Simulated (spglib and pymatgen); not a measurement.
This cell was written in a non-standard basis with a shifted origin.

```
ErAgTe2
1.0
    5.55661     5.78212    -3.00402
   -1.35117    -5.53124     4.55585
    3.25785    -2.39895    -1.94636
Ag Er Te
1 1 2
Direct
  0.30647   0.97455   0.42215
  0.97314   0.03994   0.08882
  0.63980   0.46227   0.75549
  0.30647   0.59193   0.42215
```

### Question
What is the symmetry of this crystal? Give space group, standard cell and sites.

### Answer
Trigonal, point group 3m, Pearson symbol hP4; the primitive cell holds 4 atoms. Sites, in one of the equivalent choices of origin:

Space group P3m1 (No. 156); a = 4.490 Å, b = 4.490 Å, c = 7.292 Å, α = 90.00°, β = 90.00°, γ = 120.00°

| atom | site | symmetry | x | y | z |
|---|---|---|---|---|---|
| Er | 1a | 3m. | 0.0000 | 0.0000 | 0.9864 |
| Ag | 1b | 3m. | 0.3333 | 0.6667 | 0.3851 |
| Te | 1b | 3m. | 0.3333 | 0.6667 | 0.7677 |
| Te | 1c | 3m. | 0.6667 | 0.3333 | 0.2307 |

Structure: Materials Project mp-1225547, relaxed with DFT. (spglib and pymatgen; tolerance 0.01 Å.)
